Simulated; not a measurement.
Input and output of a self-consistent single point for Si (R-3m, 2 atoms in the cell) (unnamed code).

Method of the run: PBEsol, default PAW files made with PBE (plane waves; the unnamed code).

The change in words: lattice scaled by 0.98; kpoints.mp_grid.grid: 8 8 8 → 18 18 18. Reference geometry:
```
CELL_PARAMETERS angstrom
      0.00000     2.70735     2.70735
      2.70735     0.00000     2.70735
      2.70735     2.70735     0.00000
ATOMIC_POSITIONS crystal
  Si 0.00533 0.00533 0.00533
  Si 0.25000 0.25000 0.25000
```

Reference input (self-consistent single point, DFT, PBEsol, plane waves, default PAW files made with PBE): basis.ecutwfc = 30.9 Ry; kpoints.mp_grid.grid = 8 8 8; hamiltonian.xc = pbesol; hamiltonian.pseudopotentials = {kind: paw} (the program's default PAW files); scf.occupations.method = fermi_dirac; scf.occupations.width = 0.0007 Ry. This run's input differs from it in these lines:

Input for the unnamed code:
```diff
@@ -2,5 +2,5 @@
   lattice:
-    - [0.000000, 2.707354, 2.707354]
-    - [2.707354, 0.000000, 2.707354]
-    - [2.707354, 2.707354, 0.000000]
+    - [0.000000, 2.653207, 2.653207]
+    - [2.653207, 0.000000, 2.653207]
+    - [2.653207, 2.653207, 0.000000]
   atoms:
@@ -11,3 +11,3 @@
 kpoints:
-  mp_grid: { grid: [8, 8, 8] }
+  mp_grid: { grid: [18, 18, 18] }
 hamiltonian:
```

The program printed (abridged):

```
SCF iter   1: F=—  HF=-1242.903046 eV  |F-HF|=—  |Δ(HF+E_count)|=         —  Δρ=2.17e-3  dr2=1.50e-3  ethr=1.77e-3  ⟨swp⟩=6.3  Hψ=42489  notcnv=0
all-band conjugate gradients solve this SCF's bands
preconditioner: auto → none
SCF iter   2: F=—  HF=-1242.903137 eV  |F-HF|=—  |Δ(HF+E_count)|=   9.09e-5  Δρ=8.65e-4  dr2=1.86e-4  ethr=1.88e-5  ⟨swp⟩=2.1  Hψ=13365  notcnv=0
SCF iter   3: F=—  HF=-1242.903160 eV  |F-HF|=—  |Δ(HF+E_count)|=   2.28e-5  Δρ=1.65e-4  dr2=5.53e-6  ethr=2.32e-6  ⟨swp⟩=1.1  Hψ=4933  notcnv=0
SCF iter   4: F=—  HF=-1242.903167 eV  |F-HF|=—  |Δ(HF+E_count)|=   6.82e-6  Δρ=1.32e-5  dr2=4.94e-8  ethr=6.91e-8  ⟨swp⟩=2.0  Hψ=6614  notcnv=0
iter 5 did not close the SCF: its close was put off for the readings that it lacked (scf_convergence_deferred on its scf_iter line)
SCF iter   5: F=-1242.903167 eV  HF=-1242.903167 eV  |F-HF|=4.43e-10  |Δ(HF+E_count)|=   1.31e-8  Δρ=4.26e-6  dr2=3.72e-9  ethr=6.17e-10  ⟨swp⟩=2.1  Hψ=6758  notcnv=0
SCF iter   6: F=-1242.903167 eV  HF=-1242.903167 eV  |F-HF|=2.41e-11  |Δ(HF+E_count)|=  1.49e-10  Δρ=3.94e-7  dr2=6.34e-11  ethr=4.65e-11  ⟨swp⟩=1.8  Hψ=14086  notcnv=0
SCF 1 converged in 6 iterations: F = -1242.903167 eV  dr2 = 6.34e-11
Free energy (F): -1242.903167 eV
Internal energy: -1242.903167 eV  (E = F + TS)
E sigma→0 (E₀):  -1242.903167 eV
Entropy (-TS):   -0.000000 eV (-0.000 meV/atom)
Fermi energy:    7.160934 eV
--- Forces (eV/Å), atoms counted from 1 ---
  atom   1  Si    -0.47075191    -0.47075191    -0.47075191
  atom   2  Si     0.47075191     0.47075191     0.47075191
--- Stress (GPa, compression-positive) ---
        7.851375       1.694030       1.694030
        1.694030       7.851375       1.694030
        1.694030       1.694030       7.851375
  P = ⅓ Tr σ = 7.8514 GPa (78.514 kbar)
  The stress holds the Pulay correction. Without it, at fixed plane waves, as pw.x and ABINIT print it: P = 7.8188 GPa
```

The run converged in 6 iterations. Against the reference run the free energy rises by 29.2 meV/atom, the pressure goes from 1.11 to 7.85 GPa, the largest force goes from 0.737 to 0.815 eV/Å and the gap on the mesh goes from 0.342 to 0.177 eV.

The starting cell has typed, rounded lattice constants, without a prior relaxation at this level. Its lattice was rescaled by up to half a per cent. One atom was moved a little off its site on purpose. For this run, on top of that: lattice scaled by 0.98. With a pressure of about 8 GPa the cell is away from its equilibrium volume at this level. The unnamed code's pressure includes its estimate of the finite-basis (Pulay) stress.
